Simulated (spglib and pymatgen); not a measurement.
An unreduced description of a crystal follows.

```
CELL_PARAMETERS angstrom
      1.81046     4.88775     1.88383
      3.82771     1.76119     3.60048
      9.58015    -0.93360    -8.06729
ATOMIC_POSITIONS crystal
  Fe 0.19820 0.61993 0.12303
  Fe 0.70408 0.95775 0.29109
  Si 0.06666 0.82863 0.78279
  Si 0.00661 0.60172 0.94965
  Si 0.09581 0.38979 0.25078
  Si 0.89567 0.97596 0.46447
  Si 0.83562 0.74905 0.63133
  Si 0.80647 0.18789 0.16334
  Tm 0.47649 0.93400 0.08725
  Tm 0.35078 0.10739 0.78815
  Tm 0.55150 0.47029 0.62597
  Tm 0.20223 0.26973 0.47726
  Tm 0.70005 0.30795 0.93686
  Tm 0.42579 0.64368 0.32687
```

Question: Reduce this cell to its standard setting and name the space group.

Answer: Monoclinic, point group 2/m, Pearson symbol mS28; the primitive cell holds 14 atoms. Sites, in one of the equivalent choices of origin:

Space group C2/m (No. 12); a = 10.299 Å, b = 4.098 Å, c = 13.285 Å, α = γ = 90.00°, β = 111.20°

| atom | site | symmetry | x | y | z |
|---|---|---|---|---|---|
| Tm | 4i | m | 0.2489 | 0.5000 | 0.2298 |
| Tm | 4i | m | 0.0254 | 0.5000 | 0.3802 |
| Tm | 4i | m | 0.3996 | 0.0000 | 0.0811 |
| Fe | 4i | m | 0.2471 | 0.0000 | 0.4160 |
| Si | 4i | m | 0.1447 | 0.0000 | 0.5437 |
| Si | 4i | m | 0.1155 | 0.0000 | 0.0757 |
| Si | 4i | m | 0.0555 | 0.0000 | 0.2426 |

Coordinates from mp-12838 of the Materials Project (computed, not measured). By spglib and pymatgen, symprec 0.01 Å.
